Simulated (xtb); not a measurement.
Sn(H)2(Cl)(OEt) (C2H7ClOSn), SMILES [Cl][SnH2][O]CC. All values are semi-empirical tight-binding results from xtb (GFN2-xTB unless named), good for trends rather than for accurate numbers. Coordinates come from a GFN2-xTB optimisation. Other conformers were not sampled.

The geometry has at least one imaginary mode, so it is a saddle point at that level.

For metal compounds this method's bond lengths and energies can be far off.

```json
{
  "orbital_gap": "4.25 eV"
}
```
